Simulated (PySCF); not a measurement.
SMILES s1cccc1/C=C\B(O)O at its GFN2-xTB optimised geometry (Å):

```
17

O      3.7587    -0.2881     0.0000
B      2.3899    -0.2881     0.0000
O      1.7833    -1.4939    -0.0002
C      1.5875     1.0545     0.0000
C      0.2665     1.3062    -0.0018
C     -0.8624     0.4241    -0.0038
C     -2.1664     0.8699    -0.0058
C     -3.1172    -0.1608    -0.0074
C     -2.5332    -1.3905    -0.0065
S     -0.8185    -1.3121    -0.0038
H      4.1803     0.5689     0.0000
H      2.3895    -2.2358    -0.0003
H      2.2116     1.9451     0.0014
H     -0.0476     2.3473    -0.0017
H     -2.4228     1.9152    -0.0062
H     -4.1803     0.0023    -0.0091
H     -3.0177    -2.3473    -0.0073
```

Computed with CAM-B3LYP/def2-SVP (PySCF).

Map of the LUMO amplitude (bohr^(-3/2)) on the plane z = 0.6 Å; orbital energy -0.20 eV, overall sign arbitrary:

```
|5555555555555555555555555555555|
|5555555555555555555555555555555|
|5555555555555555555555555555555|
|5555555555555555555555555555555|
|5555555555555555555555555555555|
|5555555555555555555555555555555|
|5555555555555555555555555555555|
|5555555555555544455555555555555|
|5555555555555444445555555555555|
|5555555555555444445555555555555|
|5555555555554433345555555555555|
|5555555556655421246766555555555|
|5555555567864310047986555555555|
|5555555568974211258986554445555|
|5555555667764112357887554445555|
|5555555566654334456787543444555|
|5555555554455555555677533444555|
|5555554432346776555555544444555|
|5555544320246886554344544445555|
|5555444321246776544334455555555|
|5555544433345665554444455555555|
|5555544444445555554444555555555|
|5555554444445555555445555555555|
|5555555444455555555555555555555|
|5555555555555555555555555555555|
|5555555555555555555555555555555|
|5555555555555555555555555555555|
|5555555555555555555555555555555|
|5555555555555555555555555555555|
|5555555555555555555555555555555|
|5555555555555555555555555555555|
```
Scale: ten equal steps from -0.132 (start of '0') to 0.129 (end of '9'), in the order '0123456789'; x runs from -6.50 to 6.50, y from -6.50 (bottom) to 6.50 (top).
